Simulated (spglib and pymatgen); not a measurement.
Space group Imma (No. 74); a = 5.878 Å, b = 5.881 Å, c = 8.260 Å, α = 90.00°, β = 90.00°, γ = 90.00°

```csv
atom,site,symmetry,x,y,z
Fe,4e,mm2,0.0000,0.7500,0.1225
Fe,4c,.2/m.,0.2500,0.2500,0.2500
Ni,4b,2/m..,0.0000,0.0000,0.5000
O,8i,.m.,0.2596,0.2500,0.0084
O,8h,m..,0.0000,0.0135,0.2523
```

The cell is strained by +2 % along [100]; perpendicular directions and fractional coordinates are kept.

Task: Give the symmetry of the changed crystal and its independent sites.

Result: Orthorhombic, point group mmm (order 8, from 8), Pearson symbol oI28. (No energy is implied.) Sites in one of the equivalent settings:

Space group Imma (No. 74); a = 5.881 Å, b = 5.995 Å, c = 8.260 Å, α = β = γ = 90.00°

```json
[
 {"atom": "Fe", "site": "4e", "symmetry": "mm2", "x": "0.0000", "y": "0.2500", "z": "0.6275"},
 {"atom": "Fe", "site": "4a", "symmetry": "2/m..", "x": "0.0000", "y": "0.0000", "z": "0.0000"},
 {"atom": "Ni", "site": "4c", "symmetry": ".2/m.", "x": "0.2500", "y": "0.2500", "z": "0.2500"},
 {"atom": "O", "site": "8h", "symmetry": "m..", "x": "0.0000", "y": "0.0096", "z": "0.2416"},
 {"atom": "O", "site": "8i", "symmetry": ".m.", "x": "0.2365", "y": "0.2500", "z": "0.0023"}
]
```

The structure is the DFT-relaxed one (GGA, GGA+U or r2SCAN) of Materials Project entry mp-35596. Worked out with spglib and pymatgen to 0.01 Å.
